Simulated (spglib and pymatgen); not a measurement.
Space group Pnma (No. 62); a = 5.9180 Å, b = 5.3357 Å, c = 6.3661 Å, α = 90.00°, β = 90.00°, γ = 90.00°

```
atom  site  symmetry       x       y       z
----  ----  --------  ------  ------  ------
Dy      4c       .m.  0.0102  0.2500  0.3373
B       8d         1  0.1305  0.5844  0.0386
Ru      4c       .m.  0.3182  0.7500  0.3182
```

Question: Decompose the zone-centre vibrations into irreducible representations and say which are IR or Raman active.

Answer: Point group mmm, 16 atoms in the primitive cell, 48 modes. Γ = 7Ag + 5B1g + 7B2g + 5B3g + 5Au + 7B1u + 5B2u + 7B3u. Acoustic: B1u + B2u + B3u. IR active: 6B1u + 4B2u + 6B3u. Raman active: 7Ag + 5B1g + 7B2g + 5B3g. Silent: 5Au. (Labels as in phonopy's character tables, standard setting.)

Question: State what symmetry allows for the dielectric, piezoelectric and elastic tensors.

Answer: 
| Item | Value |
|---|---|
| Point group | mmm |
| Centre of inversion | yes |
| Chiral (Sohncke) group | no |
| Spontaneous polarisation | forbidden |
| Dielectric tensor | 3 independent; non-zero ε11, ε22, ε33 |
| Piezoelectric tensor | all zero |
| Elastic tensor | 9 independent; non-zero C11, C12, C13, C22, C23, C33, C44, C55, C66 |

(Cartesian frame: a along x, b in the xy plane; Voigt indices.)

The structure is the DFT-relaxed one (GGA, GGA+U or r2SCAN) of Materials Project entry mp-1189977. Analysis: spglib and pymatgen, 0.01 Å.
